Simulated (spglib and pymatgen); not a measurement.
## BaAlBO$_{3}$F$_{2}$ structure problem

BaAlBO3F2: hexagonal, a = 4.8806 Å, b = 4.8806 Å, c = 9.3852 Å, α = 90.00°, β = 90.00°, γ = 120.00°.

Question: Give the spacings of the planes (-2 2 3) and (021) and the angle between them.

Answer: d(-2 2 3) = 1.751 Å, d(021) = 2.062 Å, angle between normals 58.2°; both lie in the zone [-2 1 -2].

Question: Compute d for (232) and (-1 3 -1) and their interplanar angle.

Answer: d(232) = 0.950 Å, d(-1 3 -1) = 1.575 Å, angle between normals 47.3°; both lie in the zone [-1 0 1].

Question: Compute d for (3 -1 3) and (2 3 -1) and their interplanar angle.

Answer: d(3 -1 3) = 1.423 Å, d(2 3 -1) = 0.965 Å, angle between normals 63.1°; both lie in the zone [-8 9 11].

Structure: Materials Project mp-558491, relaxed with DFT. (spglib and pymatgen; tolerance 0.01 Å.)
